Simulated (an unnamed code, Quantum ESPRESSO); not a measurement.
# Mode couplings of CdIr in the L11 ordering in a second program

Wanted: phonons, linewidths and couplings of CdIr in the L11 ordering from a second program. The first relaxation steps of the session are not shown, so no cell shown is the starting entry, unless a step says so.

Program: the unnamed code and Quantum ESPRESSO 7.5. Level of theory: DFT PBEsol, scalar-relativistic, plane waves, PAW, in the first sound run; inputs show where later runs differ. Results are calculated unless marked as measured.

The structure was built from a prototype and need not be the compound's stable phase.

**1. The cell after earlier relaxation steps**

Symmetry: R-3m, No. 166, trigonal system. Conventional cell: a = 2.855 Å, b = 2.855 Å, c = 13.634 Å, α = 90.00°, β = 90.00°, γ = 120.00°. Nearest to Cd lie 6 Ir at 2.81 Å and 6 Cd at 2.85 Å. Nearest to Ir lie 6 Cd at 2.81 Å and 6 Ir at 2.85 Å. Farther neighbours are not listed.

Coordinates:

```cif
data_structure
_symmetry_space_group_name_H-M 'P 1'
_symmetry_Int_Tables_number 1
_cell_length_a 4.8343
_cell_length_b 4.8343
_cell_length_c 4.8343
_cell_angle_alpha 34.344
_cell_angle_beta 34.344
_cell_angle_gamma 34.344
_cell_volume 32.07
loop_
_atom_site_label
_atom_site_type_symbol
_atom_site_fract_x
_atom_site_fract_y
_atom_site_fract_z
_atom_site_occupancy
Cd1 Cd 0.00000 0.00000 0.00000 1
Ir2 Ir 0.50000 0.50000 0.50000 1
```

**2. Tight relaxation**

Residual forces and stress shift phonon frequencies, so the cell is relaxed again, with tight thresholds and the mesh and smearing of this input. Earlier relaxation steps are not shown.

input.yaml reads:

```yaml
crystal:
  lattice:
    - [3.9695501934, 1.9510476556, 1.9510476556]
    - [1.9510476556, 3.9695501934, 1.9510476556]
    - [1.9510476556, 1.9510476556, 3.9695501934]
  atoms:
    - { symbol: Cd, position: [0.0, 0.0, 0.0] }
    - { symbol: Ir, position: [0.5, 0.5, 0.5] }
kpoints:
  mp_grid: { grid: [12, 12, 12] }
hamiltonian:
  xc: pbesol
scf:
  occupations: { method: methfessel_paxton, width: 0.2 }
output:
  forces: true
  stress: true
  eigenvalues: true
relax:
  adjacent_minimum: "off"
  f_tol: 0.001
  max_steps: 60
  cell: { stress_tol: 0.01 }
```

Launch:

```console
> dft run input.yaml --threads 4 --pin off --max-ram 8192MiB --backend cpu --events-out ev --progress --plain --runs-dir out
```

Numbers of over 12 decimals in the logs are rounded to 6 here.

The log of the run:

```text
[the first part of the log is left out]
  E_xc         = -443.018553
  E_vxc        = -522.178105  (∫ρ·V_xc dr)
  E_paw        = -13101.067148  (= ΣΔE_a)
  E_vpaw       = -771.477284  (= ΣTr[D̂ρ^β])
  E_aug_tail   = 0.000075  (compensation charges beyond the density's cutoff)
  E_ewald      = -5659.199643
  E_core_change = 0.607244  (= ΣΔE_core)
  E_smearing   = -0.002854  (= −TS)
  E_closure    = 0.000000  (closes the sum)
  Σ components = -19982.674832   (vs F -19982.674832, Δ=0.00e0)
--- Forces (eV/Å), atoms counted from 1 ---
  atom   1  Cd     0.00000000     0.00000000    -0.00000000
  atom   2  Ir     0.00000000     0.00000000    -0.00000000
  max |Σ_I F_I| component: 1.85e-28 eV/Å
--- Stress (GPa, compression-positive) ---
        0.000267       0.000485       0.000485
        0.000485       0.000267       0.000485
        0.000485       0.000485       0.000267
  P = ⅓ Tr σ = 0.0003 GPa (0.003 kbar)
--- Band table (eV; the first three rows and the last of 189) ---
  k-point 0: bands = ["-81.9010", "-70.8511", "-42.9891", "-42.9891", "-42.8980", "-27.6199", "-27.6199", "-27.5435", "10.6337", "11.0807", "11.6084", "11.6084", "12.4669", "12.4669", "16.0992", "18.6455", "18.6455", "19.5377", "20.8146", "20.8146", "25.0216", "34.3206", "35.1296"]
  k-point 1: bands = ["-81.9004", "-70.8496", "-42.9952", "-42.9907", "-42.8972", "-27.6442", "-27.6258", "-27.5405", "10.8223", "11.1933", "11.5724", "11.6912", "12.3790", "12.4576", "16.2457", "18.4743", "18.8221", "19.0365", "20.7389", "21.4850", "25.0643", "34.3358", "35.3799"]
  k-point 2: bands = ["-81.8989", "-70.8457", "-43.0121", "-42.9950", "-42.8952", "-27.7102", "-27.6420", "-27.5323", "11.1187", "11.4901", "11.7403", "11.9235", "12.1583", "12.4325", "16.5959", "18.0977", "18.4025", "19.3323", "20.5336", "22.5245", "25.3369", "32.6091", "35.4171"]
  k-point 188: bands = ["-81.9010", "-70.8511", "-42.9891", "-42.9891", "-42.8973", "-27.6200", "-27.6200", "-27.5469", "10.8860", "11.6419", "11.6419", "12.5534", "12.5534", "13.0351", "13.4879", "17.4445", "18.4944", "18.4944", "20.5616", "20.5616", "31.4745", "33.3952", "35.6084"]
--- Relaxed structure (3 steps of the walk, 2 accepted, 1 SCFs on fresh bases) ---
  F+E_penalty+E_count = -19982.67483170 eV   max|allowed force component| = 5.890e-29 eV/Å   (the final SCF, on the basis selected at the relaxed cell)
  cell:  # Å, volume = 32.0685 Å³
    - [3.969469, 1.951067, 1.951067]
    - [1.951067, 3.969469, 1.951067]
    - [1.951067, 1.951067, 3.969469]
  atoms:
    - { symbol: Cd, position: [0, 0, 0] }
    - { symbol: Ir, position: [0.500000, 0.500000, 0.500000] }
```

The job ended after 5.6 s (4 threads of Arm Neoverse V2, shared host; peak memory 0.43 GiB; 21 s of CPU time).

Little changed from the start: no atom moved by 0.005 Å and no cell edge by 0.1 %.

This step gave:

```
pressure          : 2.67e-4 GPa
volume per atom   : 16.03 Å³
metallic on mesh  : yes
gap on the k-mesh : 0 eV
```

The largest force is now zero by symmetry and the largest stress component 4.8e-4 GPa.

**3. Second program, ground state**

ph.x needs a tightly converged ground state on the same k mesh; the cell is that of the step before.

This step: DFT PBEsol, scalar-relativistic, plane waves, GBRV ultrasoft pseudopotentials (Quantum ESPRESSO 7.5).

pw.in reads:

```
&CONTROL
  calculation = 'scf'
  prefix      = 'x'
  outdir      = './tmp'
  pseudo_dir  = './pseudo'
  tprnfor     = .true.
  tstress     = .true.
/
&SYSTEM
  ibrav       = 0
  nat         = 2
  ntyp        = 2
  ecutwfc     = 45.0
  ecutrho     = 360.0
  occupations = 'smearing'
  smearing    = 'mp'
  degauss     = 0.01469973
  nbnd        = 23
/
&ELECTRONS
  conv_thr    = 1.0d-11
  mixing_beta = 0.5
/
ATOMIC_SPECIES
 Cd    112.4140  Cd.upf
 Ir    192.2170  Ir.upf
CELL_PARAMETERS angstrom
     3.969468938    1.951066570    1.951066570
     1.951066570    3.969468938    1.951066570
     1.951066570    1.951066570    3.969468938
ATOMIC_POSITIONS crystal
 Cd     0.000000000   0.000000000   0.000000000
 Ir     0.500000000   0.500000000   0.500000000
K_POINTS automatic
 8 8 8 0 0 0
```

Launch:

```console
> OMP_NUM_THREADS=1 mpirun -n 4 pw.x -nk 4 -in pw.in > pw.x.log
```

The log of the run:

```text
Program PWSCF v.7.5

     This program is part of the open-source Quantum ESPRESSO suite
     for quantum simulation of materials; please cite
         "P. Giannozzi et al., J. Phys.:Condens. Matter 21 395502 (2009);
         "P. Giannozzi et al., J. Phys.:Condens. Matter 29 465901 (2017);
         "P. Giannozzi et al., J. Chem. Phys. 152 154105 (2020);
     in publications or presentations arising from this work. More details at

     Message from routine setup:
     using ibrav=0 with symmetry is DISCOURAGED, use correct ibrav instead

     G-vector sticks info
     --------------------
     sticks:   dense  smooth     PW     G-vecs:    dense   smooth      PW
     Sum        1345     683    231                24915     8881    1797

     Using Slab Decomposition

     bravais-lattice index     =            0
     lattice parameter (alat)  =       9.1354  a.u.
     unit-cell volume          =     216.4090 (a.u.)^3
     number of atoms/cell      =            2
     number of atomic types    =            2
     number of electrons       =        27.00
     number of Kohn-Sham states=           23
     kinetic-energy cutoff     =      45.0000  Ry
     charge density cutoff     =     360.0000  Ry
     scf convergence threshold =      1.0E-11
     mixing beta               =       0.5000
     number of iterations used =            8  plain     mixing
     Exchange-correlation= SLA  PW   PSX  PSC
                           (   1   4  10   8   0   0   0)

     celldm(1)=   9.135415  celldm(2)=   0.000000  celldm(3)=   0.000000
     celldm(4)=   0.000000  celldm(5)=   0.000000  celldm(6)=   0.000000

     crystal axes: (cart. coord. in units of alat)
               a(1) = (   0.821113   0.403592   0.403592 )
               a(2) = (   0.403592   0.821113   0.403592 )
               a(3) = (   0.403592   0.403592   0.821113 )

     reciprocal axes: (cart. coord. in units 2 pi/alat)
               b(1) = (  1.801439 -0.593650 -0.593650 )
               b(2) = ( -0.593650  1.801439 -0.593650 )
               b(3) = ( -0.593650 -0.593650  1.801439 )

     PseudoPot. # 1 for Cd read from file:
     ./pseudo/Cd.upf
     Pseudo is Ultrasoft + core correction, Zval = 12.0
     Using radial grid of  889 points,  6 beta functions with:
                l(1) =   0
                l(2) =   0
                l(3) =   1
                l(4) =   1
                l(5) =   2
                l(6) =   2
     Q(r) pseudized with  6 coefficients,  rinner =    1.000   1.000   1.000
                                                       1.000   1.000

     PseudoPot. # 2 for Ir read from file:
     ./pseudo/Ir.upf
     Pseudo is Ultrasoft + core correction, Zval = 15.0
     Using radial grid of  983 points,  7 beta functions with:
                l(1) =   0
                l(2) =   0
                l(3) =   1
                l(4) =   1
                l(5) =   1
                l(6) =   2
                l(7) =   2
     Q(r) pseudized with  8 coefficients,  rinner =    1.400   1.400   1.400
                                                       1.400   1.400

     atomic species   valence    mass     pseudopotential
     Cd               12.00   112.41400     Cd( 1.00)
     Ir               15.00   192.21700     Ir( 1.00)

     12 Sym. Ops., with inversion, found

   Cartesian axes

     site n.     atom                  positions (alat units)
         1        Cd     tau(   1) = (   0.0000000   0.0000000   0.0000000  )
         2        Ir     tau(   2) = (   0.8141487   0.8141487   0.8141487  )

     number of k points=    65  Methfessel-Paxton smearing, width (Ry)=  0.0147
                       cart. coord. in units 2pi/alat
        k(    1) = (   0.0000000   0.0000000   0.0000000), wk =   0.0039062
        k(    2) = (  -0.0742063  -0.0742063   0.2251799), wk =   0.0234375
        k(    3) = (  -0.1484125  -0.1484125   0.4503597), wk =   0.0234375
        k(    4) = (  -0.2226188  -0.2226188   0.6755396), wk =   0.0234375
        k(    5) = (   0.2968251   0.2968251  -0.9007194), wk =   0.0117188
        k(    6) = (  -0.1484125   0.1509736   0.1509736), wk =   0.0234375
        k(    7) = (  -0.2226188   0.0767673   0.3761534), wk =   0.0468750
        k(    8) = (  -0.2968251   0.0025610   0.6013333), wk =   0.0468750
        k(    9) = (   0.2226188   0.5220049  -0.9749257), wk =   0.0468750
        k(   10) = (   0.1484125   0.4477987  -0.7497458), wk =   0.0468750
        k(   11) = (   0.0742063   0.3735924  -0.5245660), wk =   0.0468750
        k(   12) = (   0.0000000   0.2993861  -0.2993861), wk =   0.0234375
        k(   13) = (  -0.2968251   0.3019472   0.3019472), wk =   0.0234375
        k(   14) = (  -0.3710314   0.2277409   0.5271270), wk =   0.0468750
        k(   15) = (   0.1484125   0.7471848  -1.0491320), wk =   0.0468750
        k(   16) = (   0.0742063   0.6729785  -0.8239521), wk =   0.0468750
[...]
k(   58) = (   0.8955973  -0.9007194  -0.3019472), wk =   0.0234375
        k(   59) = (   0.8955973  -0.6013333  -0.6013333), wk =   0.0234375
        k(   60) = (   0.2303019   0.2303019   0.2303019), wk =   0.0078125
        k(   61) = (   0.7497458   0.7497458  -1.3459571), wk =   0.0234375
        k(   62) = (   0.6755396   0.6755396  -1.1207772), wk =   0.0234375
        k(   63) = (   1.2691897  -0.8265131  -0.8265131), wk =   0.0234375
        k(   64) = (   1.1949835  -0.9007194  -0.6013333), wk =   0.0234375
        k(   65) = (  -0.3070692  -0.3070692  -0.3070692), wk =   0.0039062

     Dense  grid:    24915 G-vectors     FFT dimensions: (  60,  60,  60)

     Smooth grid:     8881 G-vectors     FFT dimensions: (  40,  40,  40)

     Initial potential from superposition of free atoms

     starting charge      25.9999, renormalised to      27.0000

     negative rho (up, down):  3.946E-01 0.000E+00
     Starting wfcs are   21 randomized atomic wfcs +    2 random wfcs

     Self-consistent Calculation

     iteration #  1     ecut=    45.00 Ry     beta= 0.50
     Davidson diagonalization with overlap
     ethr =  1.00E-02,  avg # of iterations =  5.2

     negative rho (up, down):  3.372E-01 0.000E+00

     total energy              =    -295.51839910 Ry
     estimated scf accuracy    <       1.64283178 Ry

     iteration #  2     ecut=    45.00 Ry     beta= 0.50
     Davidson diagonalization with overlap
     ethr =  6.08E-03,  avg # of iterations =  2.0

     negative rho (up, down):  3.508E-01 0.000E+00

     total energy              =    -295.80003340 Ry
     estimated scf accuracy    <       1.53337389 Ry

[...]
10.2531  14.3715  15.3096  15.7453  17.4219  17.9120  20.1400  24.0715
    29.5886  30.1017  30.4844  32.9027  33.9427  35.7839  36.9069

          k =-0.2968 0.0026 0.6013 (  1102 PWs)   bands (ev):

   -30.3207 -30.1559 -29.9076   8.7581   9.2427   9.4950   9.8579  10.0163
    11.9666  14.1511  15.2662  16.0029  17.3255  18.7926  21.0037  25.1563
    26.1849  29.2338  30.0986  30.7089  31.9758  34.9313  36.4828

          k = 0.2226 0.5220-0.9749 (  1103 PWs)   bands (ev):

[...]
27.0266  28.3384  29.0980  30.0928  30.1984  32.3537  36.0375

          k = 0.1484 0.4478-0.7497 (  1105 PWs)   bands (ev):

[...]
25.8652  27.5581  28.3825  30.1016  30.6372  33.1954  36.2157

          k = 0.0742 0.3736-0.5246 (  1100 PWs)   bands (ev):

[...]
26.0236  28.9038  29.7253  30.1068  32.2119  35.4985  37.0186

          k = 0.0000 0.2994-0.2994 (  1104 PWs)   bands (ev):

[...]
29.8255  30.1023  30.2751  32.9756  33.5962  35.5091  37.0320

          k =-0.2968 0.3019 0.3019 (  1102 PWs)   bands (ev):

[...]
28.3705  30.0992  30.8529  31.1440  33.7385  34.7041  38.5780

          k =-0.3710 0.2277 0.5271 (  1106 PWs)   bands (ev):

[...]
26.8431  27.5747  29.3713  30.1040  33.2474  35.5341  37.3530

          k = 0.1484 0.7472-1.0491 (  1095 PWs)   bands (ev):

[...]
25.3884  27.1351  29.5735  30.1024  30.7862  33.1381  37.4056

          k = 0.0742 0.6730-0.8240 (  1100 PWs)   bands (ev):

[...]
25.4231  26.5907  28.2124  29.5843  30.1031  33.1034  36.4839

          k = 0.0000 0.5988-0.5988 (  1094 PWs)   bands (ev):

[...]
k =-0.4452 0.4529 0.4529 (  1104 PWs)   bands (ev):

[...]
k = 0.0742 0.9724-1.1233 (  1110 PWs)   bands (ev):

[...]
k = 0.0000 0.8982-0.8982 (  1096 PWs)   bands (ev):

[...]
k = 0.5937-0.6039-0.6039 (  1112 PWs)   bands (ev):

[...]
k = 0.0768 0.0768 0.0768 (  1084 PWs)   bands (ev):

[...]
k = 0.0026 0.0026 0.3019 (  1101 PWs)   bands (ev):

[...]
k =-0.0716-0.0716 0.5271 (  1110 PWs)   bands (ev):

[...]
k = 0.4478 0.4478-1.0491 (  1107 PWs)   bands (ev):

[...]
k = 0.3736 0.3736-0.8240 (  1098 PWs)   bands (ev):

[...]
k = 0.2994 0.2994-0.5988 (  1101 PWs)   bands (ev):

[...]
k = 0.2252 0.2252-0.3736 (  1106 PWs)   bands (ev):

[...]
k =-0.0716 0.2277 0.2277 (  1097 PWs)   bands (ev):

[...]
k =-0.1459 0.1535 0.4529 (  1102 PWs)   bands (ev):

[...]
k = 0.3736 0.6730-1.1233 (  1104 PWs)   bands (ev):

[...]
k = 0.2994 0.5988-0.8982 (  1104 PWs)   bands (ev):

[...]
k =-0.2201 0.3787 0.3787 (  1103 PWs)   bands (ev):

[...]
k = 0.8188-0.6781-0.6781 (  1107 PWs)   bands (ev):

[...]
k = 0.7446-0.7523-0.4529 (  1110 PWs)   bands (ev):

[...]
k = 0.6704-0.8265-0.2277 (  1098 PWs)   bands (ev):

[...]
k = 0.5962-0.9007-0.0026 (  1102 PWs)   bands (ev):

[...]
k = 0.6704-0.5271-0.5271 (  1116 PWs)   bands (ev):

[...]
k = 0.5962-0.6013-0.3019 (  1106 PWs)   bands (ev):

[...]
k = 0.5220-0.3762-0.3762 (  1106 PWs)   bands (ev):

[...]
k = 0.1535 0.1535 0.1535 (  1089 PWs)   bands (ev):

[...]
k = 0.0793 0.0793 0.3787 (  1100 PWs)   bands (ev):

[...]
k = 0.5988 0.5988-1.1975 (  1103 PWs)   bands (ev):

[...]
k = 0.5246 0.5246-0.9724 (  1108 PWs)   bands (ev):

[...]
k = 0.4504 0.4504-0.7472 (  1109 PWs)   bands (ev):

[...]
k = 0.0051 0.3045 0.3045 (  1103 PWs)   bands (ev):

[...]
k = 0.5246 0.8240-1.2718 (  1101 PWs)   bands (ev):

[...]
k = 0.4504 0.7497-1.0466 (  1105 PWs)   bands (ev):

[...]
k = 0.3762 0.6755-0.8214 (  1102 PWs)   bands (ev):

[...]
k = 1.0440-0.7523-0.7523 (  1098 PWs)   bands (ev):

[...]
k = 0.9698-0.8265-0.5271 (  1105 PWs)   bands (ev):

[...]
k = 0.8956-0.9007-0.3019 (  1102 PWs)   bands (ev):

[...]
24.0099  29.0697  30.1045  30.9331  32.0036  32.9937  35.2931

          k = 0.8956-0.6013-0.6013 (  1111 PWs)   bands (ev):

[...]
29.1674  29.2200  30.1018  30.3349  32.3645  34.3870  35.4237

          k = 0.2303 0.2303 0.2303 (  1092 PWs)   bands (ev):

[...]
30.1009  32.5072  33.1077  34.4021  36.8098  36.8098  37.4850

          k = 0.7497 0.7497-1.3460 (  1106 PWs)   bands (ev):

[...]
30.1007  31.2280  32.9583  34.2542  34.5179  35.0380  37.2060

          k = 0.6755 0.6755-1.1208 (  1104 PWs)   bands (ev):

   -30.2504 -30.1152 -29.9201   8.6803   9.2116   9.4470   9.9095  10.0386
    11.8136  12.8747  15.4130  16.1816  17.5127  17.8956  17.9791  27.0499
    30.0995  30.6274  31.5907  32.1291  33.2639  35.1492  35.9957

          k = 1.2692-0.8265-0.8265 (  1103 PWs)   bands (ev):

   -30.1239 -30.0839 -29.9374   8.7252   9.1933   9.4506   9.7338  10.1337
    10.9643  11.7045  15.3938  15.7978  16.4371  17.9852  18.0939  29.3309
    30.0995  30.9965  32.7455  33.9222  34.0804  36.2052  36.8935

          k = 1.1950-0.9007-0.6013 (  1104 PWs)   bands (ev):

   -30.2078 -30.1119 -29.9252   9.0075   9.0186   9.3720   9.7904  10.0262
    11.6127  12.5637  15.3613  15.9524  17.2996  17.8921  17.9071  29.0777
    29.9647  30.1023  30.6823  32.4066  34.1769  35.2098  37.2468

          k =-0.3071-0.3071-0.3071 (  1110 PWs)   bands (ev):

   -30.0710 -30.0710 -29.9446   8.5133   9.2706   9.2706  10.1882  10.1882
    10.6296  11.0938  15.0293  16.0335  16.0335  18.1351  18.1351  29.1782
    30.0973  31.0895  33.2033  34.7343  37.4591  37.4591  37.4772

     the Fermi energy is    18.4625 ev

!    total energy              =    -296.11737241 Ry
     estimated scf accuracy    <          1.1E-12 Ry
     smearing contrib. (-TS)   =       0.00010858 Ry
     internal energy E=F+TS    =    -296.11748099 Ry

     The total energy is F=E-TS. E is the sum of the following terms:
     one-electron contribution =     -22.79819143 Ry
     hartree contribution      =      37.98301969 Ry
     xc contribution           =     -89.30025053 Ry
     ewald contribution        =    -222.00205871 Ry

     convergence has been achieved in  11 iterations

     negative rho (up, down):  3.415E-01 0.000E+00

     Forces acting on atoms (cartesian axes, Ry/au):

     atom    1 type  1   force =     0.00000000   -0.00000000    0.00000000
     atom    2 type  2   force =    -0.00000000   -0.00000000    0.00000000

     Total force =     0.000000     Total SCF correction =     0.000000

     Computing stress (Cartesian axis) and pressure

     negative rho (up, down):  3.415E-01 0.000E+00
          total   stress  (Ry/bohr**3)                   (kbar)     P=        4.05
   0.00002751   0.00005518   0.00005518            4.05        8.12        8.12
   0.00005518   0.00002751   0.00005518            8.12        4.05        8.12
   0.00005518   0.00005518   0.00002751            8.12        8.12        4.05

     Writing all to output data dir ./tmp/x.save/ :
     XML data file, charge density, pseudopotentials, collected wavefunctions

   JOB DONE.
```

Hardware: 4 MPI ranks.

Numbers from this step:

* pressure: 0.4050 GPa

With these potentials, mesh and smearing the cell is at 0.40 GPa.

(Continued in part 2 of 3.)

[Logs are printed without paths, hosts, clocks, repeated set-up lines and the standing remarks that a program may print on its own settings, such as how far it seeks lower states.]

[Hosts, paths, dates, database ids (printed as entryN), source tags and the programs' standing remarks are cut or masked in the printed files.]
